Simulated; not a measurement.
# TiPbS3 (built on the sites of a database entry of ZrPbO3): a soft mode frozen in, part 3 of 3

Aim: this structure of TiPbS3 (built on the sites of a database entry of ZrPbO3) is to be tested for unstable modes, and one is followed downhill.

DFT PBEsol, scalar-relativistic, plane waves, norm-conserving pseudopotentials.

So far. Step 5 (Energy along the mode, all amplitudes (two of the runs …): The lowest of the steps tried is at 0.14 Å, 1.54 meV/atom below the parent; the bottom of the well need not coincide with a step. Step 7 (The new phase in its own primitive cell): The largest force component left is 0.28 meV/Å and the pressure is 0.000 GPa, within the tolerances set. The cell now holds 22.91 Å³/atom. The relaxed cell has a = 4.643, c = 5.314 Å (conventional setting).

The structure was built from a prototype and need not be the compound's stable phase.

## 8. Modes of the new phase, k-mesh 6×6×6

A relaxed structure may still be a saddle point, so its zone-centre modes are computed. No field response is asked.

The input, input.yaml:

```yaml
crystal:
  lattice:
    - [4.6429757491, 0.0, 0.0]
    - [0.0, 4.6429757491, 0.0]
    - [0.0, 0.0, 5.3141239595]
  atoms:
    - { symbol: Ti, position: [0.5, 0.5, 0.475157329] }
    - { symbol: Pb, position: [0.0, 0.0, 0.9061672119] }
    - { symbol: S, position: [0.5, 0.5, 0.0705818374] }
    - { symbol: S, position: [0.5, 0.0, 0.5969757488] }
    - { symbol: S, position: [0.0, 0.5, 0.5969757488] }
kpoints:
  mp_grid: { grid: [6, 6, 6] }
hamiltonian:
  xc: pbesol
  pseudopotentials: { kind: nc }
scf:
  occupations: { method: gaussian, width: 0.01 }
output:
  eigenvalues: true
phonons:
  method: dfpt
```

Started as:

```
$ dft run input.yaml --threads 8 --pin off --max-ram 14336MiB --backend cpu --events-out ev --progress --plain --runs-dir out
```

Numbers of over 12 decimals in the logs are rounded to 6 here.

What it wrote:

```text
zone centre: on kpoints.mp_grid the ground state, and the responses unless they are solved on pairs of k-points, stand on 64 of the mesh's 216 k-points, reduced under 4 symmetry operations, with k and −k counted as one. Each operation leaves every solved displacement unchanged or reverses it
[...]
Crystal: 5 atoms, lattice volume = 114.558 Å³
Basis set: ecut = 1142.878222 eV, 10041 PW (Γ), exchange–correlation on 108×108×120 points (8 copies of the dense FFT grid, shifted against one another)
Bands: 27, of which v1, the nominal top of the filled ones, is band 22 counted from 1 (21 counted from 0)
Symmetry: 8 space group operations
k-points: 64 of 216 (irreducible under 4 space group operations, time reversal used)
[...]
SCF iter   1: F=—  HF=-4419.920809 eV  |F-HF|=—  |Δ(HF+E_count)|=         —  Δρ=1.16e-1  dr2=3.74e1  ethr=3.10e-3  ⟨swp⟩=8.7  Hψ=8939  notcnv=0
[...]
SCF iter  16: F=-4416.150902 eV  HF=-4416.150902 eV  |F-HF|=9.09e-13  |Δ(HF+E_count)|=  9.09e-13  Δρ=3.56e-8  dr2=1.79e-12  ethr=1.00e-12  ⟨swp⟩=14.4  Hψ=10393  notcnv=0
SCF 1 converged in 16 iterations: F = -4416.150902 eV  dr2 = 1.79e-12
DFPT response loops at Γ: preconditioner auto → Kerker (q_TF=auto, 2.326 Å⁻¹) (partly filled bands, converged f_vac=0.013); β = 1.00, the filter's whole step (`scf.mixing.beta` (0.50) is not read by the response loops under this deck's `scf.mixing.preconditioner`; to damp them name `kerker` or `kerker_dos`, under which they read `scf.mixing.beta`, and type it under 1.00, their step now; both keys bind the ground state too); Broyden in place of MSR1
SCF converged after 16 iterations
Free energy (F): -4416.150902 eV
[...]
Internal energy: -4416.150902 eV  (E = F + TS)
E sigma→0 (E₀):  -4416.150902 eV
Entropy (-TS):   -0.000000 eV (-0.000 meV/atom)
Fermi energy:    7.652194 eV
[...]
--- Band table (eV; the first three rows and the last of 64) ---
  k-point 0: bands = [... 18 lower, 5.6194, 5.8302, 6.4126, 6.4126, 7.6766, 9.2093, 9.2093, 9.6661, ... 1 higher]
  k-point 1: bands = [... 18 lower, 5.5705, 5.7202, 6.4045, 6.4045, 7.6801, 9.2698, 9.2698, 9.4625, ... 1 higher]
  k-point 2: bands = [... 18 lower, 5.4767, 5.7982, 6.3818, 6.3818, 7.6870, 8.9987, 9.3976, 9.3976, ... 1 higher]
  k-point 63: bands = [... 18 lower, 4.6362, 7.0359, 7.0359, 7.6245, 8.5177, 8.5177, 8.9916, 10.4660, ... 1 higher]
--- Phonons (Γ-DFPT): 9 representative perturbations + reference, on 64 of 216 k-points (Σ response iterations 31) ---
  k mesh reduced under 4 symmetry operations, with k and −k counted as one. Each operation leaves every solved displacement unchanged or reverses it
  ASR residual: 1.671e-4 → 0.000e0 eV/Å²; symmetrization residual: 1.965e-5 eV/Å²
  ASR residual per site (eV/Å²): 1.67e-4 3.03e-5 6.68e-5 1.01e-4 1.01e-4
[...]
non-analytic LO–TO correction: not included (Born effective charges unavailable; polar crystals: no LO–TO splitting at Γ)
```

Wall time 95 s (8 threads of Arm Neoverse V2, shared host); peak memory 3.2 GiB; 12 min of CPU time.

Numbers from this step:

```
sum-rule residual before enforcement                    : 1.67e-4 eV/Å²
point group                                             : 4mm
highest optical mode at the zone centre (no LO-TO term) : 462.5 cm⁻¹
lowest optical zone-centre mode                         : 27.88 cm⁻¹
```

Without the LO-TO term. Patterns of degenerate modes are one choice out of their space. The modes at Γ (shares of kinetic energy by element, %):

```csv
mode,frequency (cm⁻¹),symmetry,Ti %,Pb %,S %
1,0.0,acoustic,14,59,27
2,0.0,acoustic,14,59,27
3,0.0,acoustic,14,59,27
4,27.9,E,32,35,33
5,27.9,E,32,35,33
6,114.2,A1,28,39,33
7,127.7,E,29,0,71
8,127.7,E,29,0,71
9,136.3,B1,0,0,100
10,149.9,E,7,6,87
11,149.9,E,7,6,87
12,210.1,A1,19,2,79
13,338.4,E,19,0,81
14,338.4,E,19,0,81
15,462.5,A1,39,0,60
```

Displacements in mode 4 (27.9 cm⁻¹), the largest set to 1:
```
Ti1  0.08 -0.98  0.00
Pb2 -0.04  0.50  0.00
S3   0.08 -1.00  0.00
S4   0.00 -0.70  0.00
S5   0.06 -0.05  0.00
```

Displacements in mode 6 (114.2 cm⁻¹), the largest set to 1:
```
Ti1  0.00  0.00 -0.90
Pb2  0.00  0.00  0.51
S3   0.00  0.00 -1.00
S4   0.00  0.00 -0.47
S5   0.00  0.00 -0.47
```

Before it was imposed, the acoustic sum rule was missed by 1.7e-4 eV/Å². Small misses are needed for a sound result but don't prove that mesh and cutoff are converged. The lowest optical mode is real, 27.9 cm⁻¹.

## 9. Summary of results

```json
{
 "unstable mode of the parent": "q = (0, 0, 0), 61i cm⁻¹",
 "depth at the lowest point sampled": "1.54 meV/atom",
 "largest atomic shift at that point": "0.14 Å",
 "space group reached (within 0.01 Å)": "P4mm",
 "energy gained over the parent (first relaxation, on the mesh of the frozen mode)": "16.1 meV/atom",
 "volume per atom, phase reached": "22.9 Å³",
 "gap on the k-mesh, phase reached": "0.0511 eV",
 "lowest optical zone-centre mode, phase reached": "27.9 cm⁻¹",
 "highest optical mode at the zone centre (no LO-TO term), phase reached": "462 cm⁻¹"
}
```

**Reading.** Along this mode the structure falls into P4mm, 16.1 meV/atom below the parent. At the parent's cell the well is 1.539 meV/atom deep on the steps tried, with its lowest point at a shift of 0.14 Å. Relaxing atoms and cell changes the gain by +14.57 meV/atom against the lowest step (energies at zero smearing). Most of the total comes from this relaxation. The new phase has no imaginary mode at the zone centre of its cell; other wavevectors were not checked. Of the 2 patterns followed to their end from this parent, this one reaches the lowest energy. Each path keeps the symmetry of its pattern, so a lower phase may lie along a pattern not tried. The q mesh is too sparse to interpolate, so only the solved wavevectors are given. The program warns that the interpolation holds no quadrupole term, so branches close to Γ can be off in this crystal. Spin-orbit coupling is left out, which can matter for the heavy elements here. The starting cell was built on a prototype and not taken from a measurement, so the phase need not exist.

[Logs are printed without paths, hosts, clocks, repeated set-up lines and the standing remarks that a program may print on its own settings, such as how far it seeks lower states.]

[Hosts, paths, dates, database ids (printed as entryN), source tags and the programs' standing remarks are cut or masked in the printed files.]
